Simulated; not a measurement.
Reaction (SMILES): CC(C)C=[OH+] → CCCC=[OH+]

Property: isomerisation energy (electronic), in kcal/mol. Terms: non-relativistic; dispersion terms only where a functional's name holds one; LANL2DZ all-electron up to Ne; 6-311+G** with 5d; six Cartesian d functions in 6-31G* and its kin unless marked 5d; frozen cores in correlated levels; no spin-orbit coupling. Basis-set limits of correlation are two-point, X^-3; Hartree-Fock from the larger set. Ab initio and DFT rows: single points at B3LYP-D3(BJ) geometries.

Coupled cluster is a level with limits of its own, used here on species with T1 under 0.025 (0.045 for open shells) and stable references: CCSD(T)/CBS(cc-pVTZ,cc-pVQZ).

Value to compare with, CCSD(T)/CBS(cc-pVTZ,cc-pVQZ): 2.0 kcal/mol.

```json
[
 {"level": "PBE/STO-3G", "program": "unnamed code", "isomerisation energy (electronic) (kcal/mol)": "2.6", "difference": "0.6"},
 {"level": "PBE/3-21G", "program": "unnamed code", "isomerisation energy (electronic) (kcal/mol)": "3.2", "difference": "1.2"},
 {"level": "PBE/LANL2DZ", "program": "unnamed code", "isomerisation energy (electronic) (kcal/mol)": "2.3", "difference": "0.3"},
 {"level": "PBE/6-31G*", "program": "unnamed code", "isomerisation energy (electronic) (kcal/mol)": "1.8", "difference": "-0.2"},
 {"level": "PBE/def2-SVP", "program": "unnamed code", "isomerisation energy (electronic) (kcal/mol)": "0.9", "difference": "-1.1"},
 {"level": "PBE/6-311+G**", "program": "unnamed code", "isomerisation energy (electronic) (kcal/mol)": "1.5", "difference": "-0.5"},
 {"level": "PBE/def2-TZVPD", "program": "unnamed code", "isomerisation energy (electronic) (kcal/mol)": "1.4", "difference": "-0.6"}
]
```

3 of the 6 habitual levels lie above CCSD(T)/CBS(cc-pVTZ,cc-pVQZ); their mean absolute difference is 0.7 kcal/mol, the median 0.6.

The sets are all those run for this method; left out are runs that failed, that the program found above a lower state of the same kind, or whose <S^2> lies over 0.5 above the pure value.
